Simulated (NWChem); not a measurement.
Isomers of C4H3FOS, each optimised at PBE0/def2-SVP with NWChem, gas phase unless a solvent is named. Flexible species stand in one conformer each, which need not be the lowest. 

A: Oc1ccsc1F
B: c1(S)c(coc1)F
C: o1ccc(S)c1F
D: Oc1cc(F)cs1

Rank them by orbital gap (eV), PBE0/def2-SVP, lowest first.

A (6.03), D (6.24), B (6.53), C (6.97)
